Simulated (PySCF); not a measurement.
Gas-phase reaction: 2 C₃H₈ + 2 C₃H₄ (cyclic) → 3 C₄H₈ (cyclic)

Energies from PySCF (xtb for GFN2), thermal terms from the rigid-rotor harmonic-oscillator model, ideal gas at 1 bar. 'Table' is the NASA 1993 thermochemical table (part measured, part estimated). † marks an energy on the PBE0/def2-TZVP geometry and frequencies; other levels use their own. MP2 freezes the core. All species are closed-shell singlets. B3LYP is the form with VWN-RPA correlation. MP2 isn't extrapolated to the basis-set limit. The table's entry may be an old estimate for C₃H₄ (cyclic), C₄H₈ (cyclic) (not checked at source).

```csv
level,"ΔH°(298 K), kJ"
table,-259.6
B3LYP/def2-TZVP†,___
GFN2-xTB,-431.1
HF/def2-TZVP†,-246.1
MP2/def2-SVP†,___
MP2/def2-TZVPP†,___
PBE0/def2-SVP†,-316.0
PBE0/def2-TZVP,-295.2
LDA/def2-TZVP†,___
ωB97M-V/def2-TZVP†,-285.1
```

Task: What belongs in the gaps?

Result: 
- B3LYP/def2-TZVP†, ΔH°(298 K), kJ: -233.3
- MP2/def2-SVP†, ΔH°(298 K), kJ: -288.2
- MP2/def2-TZVPP†, ΔH°(298 K), kJ: -290.9
- LDA/def2-TZVP†, ΔH°(298 K), kJ: -343.1
